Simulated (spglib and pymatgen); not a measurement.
Space group Cmcm (No. 63); a = 11.179 Å, b = 7.579 Å, c = 7.813 Å, α = β = γ = 90.00°

| atom | site | symmetry | x | y | z |
|---|---|---|---|---|---|
| La | 8g | ..m | 0.2267 | 0.2980 | 0.2500 |
| La | 4a | 2/m.. | 0.0000 | 0.0000 | 0.0000 |
| Nb | 4b | 2/m.. | 0.0000 | 0.5000 | 0.0000 |
| O | 4c | m2m | 0.0000 | 0.4335 | 0.2500 |
| O | 8g | ..m | 0.1301 | 0.0246 | 0.2500 |
| O | 16h | 1 | 0.3746 | 0.1872 | 0.0338 |

Q: Decompose the zone-centre vibrations into irreducible representations and say which are IR or Raman active.

A: Point group mmm, 22 atoms in the primitive cell, 66 modes. Γ = 8Ag + 8B1g + 5B2g + 6B3g + 7Au + 10B1u + 12B2u + 10B3u. Acoustic: B1u + B2u + B3u. IR active: 9B1u + 11B2u + 9B3u. Raman active: 8Ag + 8B1g + 5B2g + 6B3g. Silent: 7Au. (Labels as in phonopy's character tables, standard setting.)

Q: Can this crystal be polar, piezoelectric or chiral, and how many independent tensor components has it?

A: 
| Property | Value |
|---|---|
| Point group | mmm |
| Centre of inversion | yes |
| Chiral (Sohncke) group | no |
| Spontaneous polarisation | forbidden |
| Dielectric tensor | 3 independent; non-zero ε11, ε22, ε33 |
| Piezoelectric tensor | all zero |
| Elastic tensor | 9 independent; non-zero C11, C12, C13, C22, C23, C33, C44, C55, C66 |

(Cartesian frame: a along x, b in the xy plane; Voigt indices.)

Structure: Materials Project mp-12287, relaxed with DFT. (spglib and pymatgen; tolerance 0.01 Å.)
